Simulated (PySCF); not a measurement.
Gas-phase reaction: 2 AlH2Cl ⇌ AlCl2 + Al + 4 H

Computed with PySCF (xtb for GFN2) and rigid-rotor harmonic-oscillator thermochemistry at 1 bar. † marks an energy on the PBE0/def2-TZVP geometry and frequencies; other levels use their own. CCSD(T) freezes the core. Open shells (unrestricted): AlCl2 (multiplicity 2), Al (multiplicity 2, electronic degeneracy 6), H (multiplicity 2); the rest are closed-shell singlets. GFN2 has no spin-polarisation term. Spin-orbit splitting is ignored; it lowers the true energy and changes the entropy of Al. B3LYP is the form with VWN-RPA correlation. AlH2Cl: computed as isolated molecules; such fragments, hydroxides, amides, oligomers or adducts are transient or little studied in the gas. CCSD(T) isn't extrapolated to the basis-set limit; its ΔH°(298 K) is 1167.8 kJ in def2-SVP and 1201.3 kJ in def2-TZVPP. The harmonic model lacks anharmonicity and excited electronic states, which grow with temperature; levels with a mode under 35 cm⁻¹ are left out.

ΔH° and ΔS° at 298 K: B3LYP/def2-TZVP† 1206 kJ, 407 J/K; CCSD(T)/def2-SVP† 1168 kJ, 407 J/K; CCSD(T)/def2-TZVPP† 1201 kJ, 407 J/K; GFN2-xTB 1760 kJ, 410 J/K.

Q: With the heat capacities included, give log10 K (1 bar) at 500, 600, 800, 1200, 1800 K from B3LYP/def2-TZVP†, CCSD(T)/def2-SVP†, CCSD(T)/def2-TZVPP†, GFN2-xTB.

A: 
```
T (K)  B3LYP/def2-TZVP†  CCSD(T)/def2-SVP†  CCSD(T)/def2-TZVPP†  GFN2-xTB
-----  ----------------  -----------------  -------------------  --------
500              -104.4             -100.5               -104.0    -162.2
600               -83.3              -79.9                -82.9    -131.4
800               -56.7              -54.2                -56.4     -92.7
1200              -30.0              -28.3                -29.8     -54.0
1800              -12.1              -11.0                -12.0     -28.1
```
